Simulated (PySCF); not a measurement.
Gas-phase reaction: 3 CH2CF2 = 2 CF3 + C4H6 (butadiene)

Method: PySCF energies plus ideal-gas RRHO corrections (1 bar). † marks an energy on the PBE0/def2-TZVP geometry and frequencies; other levels use their own. MP2 and CCSD(T) freeze the core. 6-31G* has spherical d functions here. Open shells (unrestricted): CF3 (multiplicity 2); the rest are closed-shell singlets. B3LYP is the form with VWN-RPA correlation. MP2 isn't extrapolated to the basis-set limit; its ΔH°(298 K) is 199.3 kJ in def2-SVP and 221.4 kJ in def2-TZVPP. CCSD(T) isn't extrapolated to the basis-set limit; its ΔH°(298 K) is 198.3 kJ in def2-SVP and 219.5 kJ in def2-TZVPP. The harmonic model lacks anharmonicity and excited electronic states, which grow with temperature; levels with a mode under 35 cm⁻¹ are left out. Internal rotation in C4H6 (butadiene) is treated as a harmonic vibration of one conformer, which makes the entropy rough.

ΔH° and ΔS° at 298 K: B3LYP/def2-TZVP† 221 kJ, 12 J/K; CCSD(T)/def2-SVP† 198 kJ, 12 J/K; HF/6-31G* 100 kJ, 13 J/K; MP2/def2-SVP† 199 kJ, 12 J/K.

Problem. With the heat capacities included, give log10 K (1 bar) at 600, 800, 1000, 1200, 1800 K from B3LYP/def2-TZVP†, CCSD(T)/def2-SVP†, HF/6-31G*, MP2/def2-SVP†.

Solution. 
| T (K) | B3LYP/def2-TZVP† | CCSD(T)/def2-SVP† | HF/6-31G* | MP2/def2-SVP† |
|---|---|---|---|---|
| 600 | -18.6 | -16.7 | -8.0 | -16.8 |
| 800 | -13.9 | -12.4 | -5.9 | -12.5 |
| 1000 | -11.0 | -9.8 | -4.6 | -9.9 |
| 1200 | -9.1 | -8.1 | -3.7 | -8.1 |
| 1800 | -5.9 | -5.2 | -2.3 | -5.3 |
